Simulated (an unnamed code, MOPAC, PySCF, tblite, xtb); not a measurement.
Scan of HF₂ (anion, charge -1), singlet: collinear F-H-F surface. Scanned: F-H distance and H-F distance.

Computed with: GFN2-xTB, 300 K electronic temperature (tblite); RHF/def2-TZVPD, density fitting (PySCF); B3LYP/def2-TZVPD, density fitting (PySCF); r2SCAN/def2-TZVPD, density fitting (PySCF); RHF/aug-cc-pVTZ (unnamed code); MP2/aug-cc-pVTZ = MP2 on RHF/aug-cc-pVTZ, frozen core in the unnamed code; CCSD/aug-cc-pVTZ = unnamed code with CCSD on RHF/aug-cc-pVTZ, frozen core; CCSD(T)/aug-cc-pVTZ = CCSD(T) on RHF/aug-cc-pVTZ, frozen core (unnamed code); CASSCF(16,9)/aug-cc-pVTZ (unnamed code); MRCISD+Q/aug-cc-pVTZ = unnamed code with FIC MRCISD+Q on CASSCF(16,9)/aug-cc-pVTZ, frozen core; RKS-PBE/aug-cc-pVTZ = restricted PBE/aug-cc-pVTZ (unnamed code); AM1, restricted, heats of formation (MOPAC); PM6, restricted, heats of formation (MOPAC); GFN1-xTB (xtb); RKS-B3LYP/6-31G* = restricted B3LYP/6-31G*, spherical d in PySCF 2.14.0; RHF/6-31G* = restricted Hartree-Fock/6-31G*, spherical d run with PySCF; RKS-B3LYP/3-21G = restricted B3LYP/3-21G (PySCF); RHF/STO-3G = restricted Hartree-Fock/STO-3G (PySCF).

Energies in kcal/mol at chosen points (x: F-H distance (Å); y: H-F distance (Å)), relative to x = 1.14, y = 1.14:

```json
[
 {"method": "GFN2-xTB", "(0.89, 2.46)": "28.4", "(2.09, 1.83)": "66.3", "(1.05, 0.97)": "11.1", "(0.97, 1.05)": "11.1", "(2.09, 0.97)": "21.4", "(2.46, 1.83)": "74.4", "(1.63, 1.14)": "14.3"},
 {"method": "RHF", "(0.89, 2.46)": "22.3", "(2.09, 1.83)": "128.4", "(1.05, 0.97)": "13.2", "(0.97, 1.05)": "13.2", "(2.09, 0.97)": "17.4", "(2.46, 1.83)": "145.2", "(1.63, 1.14)": "20.0"},
 {"method": "B3LYP", "(0.89, 2.46)": "27.1", "(2.09, 1.83)": "100.2", "(1.05, 0.97)": "17.8", "(0.97, 1.05)": "17.8", "(2.09, 0.97)": "19.0", "(2.46, 1.83)": "114.6", "(1.63, 1.14)": "15.3"},
 {"method": "r2SCAN", "(0.89, 2.46)": "28.7", "(2.09, 1.83)": "99.7", "(1.05, 0.97)": "17.2", "(0.97, 1.05)": "17.2", "(2.09, 0.97)": "20.6", "(2.46, 1.83)": "113.6", "(1.63, 1.14)": "16.3"},
 {"method": "RHF/aug-cc-pVTZ", "(0.89, 2.46)": "22.1", "(2.09, 1.83)": "128.5", "(1.05, 0.97)": "12.9", "(0.97, 1.05)": "12.9", "(2.09, 0.97)": "17.4", "(2.46, 1.83)": "145.4", "(1.63, 1.14)": "20.1"},
 {"method": "MP2/aug-cc-pVTZ", "(0.89, 2.46)": "26.5", "(2.09, 1.83)": "107.8", "(1.05, 0.97)": "16.7", "(0.97, 1.05)": "16.7", "(2.09, 0.97)": "19.0", "(2.46, 1.83)": "123.7", "(1.63, 1.14)": "16.6"},
 {"method": "CCSD/aug-cc-pVTZ", "(0.89, 2.46)": "26.2", "(2.09, 1.83)": "114.7", "(1.05, 0.97)": "15.4", "(0.97, 1.05)": "15.4", "(2.09, 0.97)": "19.1", "(2.46, 1.83)": "129.9", "(1.63, 1.14)": "17.9"},
 {"method": "CCSD(T)/aug-cc-pVTZ", "(0.89, 2.46)": "26.7", "(2.09, 1.83)": "109.1", "(1.05, 0.97)": "16.1", "(0.97, 1.05)": "16.1", "(2.09, 0.97)": "19.2", "(2.46, 1.83)": "124.0", "(1.63, 1.14)": "17.1"},
 {"method": "CASSCF(16,9)/aug-cc-pVTZ", "(0.89, 2.46)": "20.0", "(2.09, 1.83)": "109.6", "(1.05, 0.97)": "13.8", "(0.97, 1.05)": "13.8", "(2.09, 0.97)": "14.0", "(2.46, 1.83)": "118.1", "(1.63, 1.14)": "15.6"},
 {"method": "MRCISD+Q/aug-cc-pVTZ", "(0.89, 2.46)": "27.2", "(2.09, 1.83)": "117.5", "(1.05, 0.97)": "16.0", "(0.97, 1.05)": "16.0", "(2.09, 0.97)": "20.1", "(2.46, 1.83)": "131.8", "(1.63, 1.14)": "18.7"},
 {"method": "RKS-PBE/aug-cc-pVTZ", "(0.89, 2.46)": "27.9", "(2.09, 1.83)": "91.0", "(1.05, 0.97)": "19.1", "(0.97, 1.05)": "19.1", "(2.09, 0.97)": "19.1", "(2.46, 1.83)": "104.0", "(1.63, 1.14)": "13.8"},
 {"method": "AM1", "(0.89, 2.46)": "1.5", "(2.09, 1.83)": "115.8", "(1.05, 0.97)": "2.0", "(0.97, 1.05)": "2.0", "(2.09, 0.97)": "4.7", "(2.46, 1.83)": "132.4", "(1.63, 1.14)": "13.9"},
 {"method": "PM6", "(0.89, 2.46)": "24.8", "(2.09, 1.83)": "110.2", "(1.05, 0.97)": "13.0", "(0.97, 1.05)": "13.0", "(2.09, 0.97)": "17.3", "(2.46, 1.83)": "120.9", "(1.63, 1.14)": "18.4"},
 {"method": "GFN1-xTB", "(0.89, 2.46)": "34.6", "(2.09, 1.83)": "87.7", "(1.05, 0.97)": "11.1", "(0.97, 1.05)": "11.1", "(2.09, 0.97)": "26.3", "(2.46, 1.83)": "98.4", "(1.63, 1.14)": "19.4"},
 {"method": "RKS-B3LYP/6-31G*", "(0.89, 2.46)": "38.3", "(2.09, 1.83)": "98.7", "(1.05, 0.97)": "18.1", "(0.97, 1.05)": "18.1", "(2.09, 0.97)": "24.6", "(2.46, 1.83)": "114.3", "(1.63, 1.14)": "15.0"},
 {"method": "RHF/6-31G*", "(0.89, 2.46)": "33.3", "(2.09, 1.83)": "135.8", "(1.05, 0.97)": "14.1", "(0.97, 1.05)": "14.1", "(2.09, 0.97)": "23.7", "(2.46, 1.83)": "156.3", "(1.63, 1.14)": "20.6"},
 {"method": "RKS-B3LYP/3-21G", "(0.89, 2.46)": "55.7", "(2.09, 1.83)": "97.8", "(1.05, 0.97)": "24.5", "(0.97, 1.05)": "24.5", "(2.09, 0.97)": "33.1", "(2.46, 1.83)": "114.3", "(1.63, 1.14)": "13.9"},
 {"method": "RHF/STO-3G", "(0.89, 2.46)": "95.9", "(2.09, 1.83)": "196.8", "(1.05, 0.97)": "14.2", "(0.97, 1.05)": "14.2", "(2.09, 0.97)": "77.3", "(2.46, 1.83)": "221.2", "(1.63, 1.14)": "47.8"}
]
```
